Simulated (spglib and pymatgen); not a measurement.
# Hf$_{2}$N in P4₂/mnm

Space group P4₂/mnm (No. 136); a = b = 5.3131 Å, c = 3.2421 Å, α = β = γ = 90.00°

```csv
atom,site,symmetry,x,y,z
Hf,4f,m.2m,0.2955,0.2955,0.0000
N,2a,m.mm,0.0000,0.0000,0.0000
```

Question: Decompose the zone-centre vibrations into irreducible representations and say which are IR or Raman active.

Answer: Point group 4/mmm, 6 atoms in the primitive cell, 18 modes. Γ = A1g + A2g + B1g + B2g + Eg + 2A2u + 2B1u + 4Eu. Acoustic: A2u + Eu. IR active: A2u + 3Eu. Raman active: A1g + B1g + B2g + Eg. Silent: A2g + 2B1u. (Labels as in phonopy's character tables, standard setting.)

Structure: Materials Project mp-864647, relaxed with DFT. (spglib and pymatgen; tolerance 0.01 Å.)
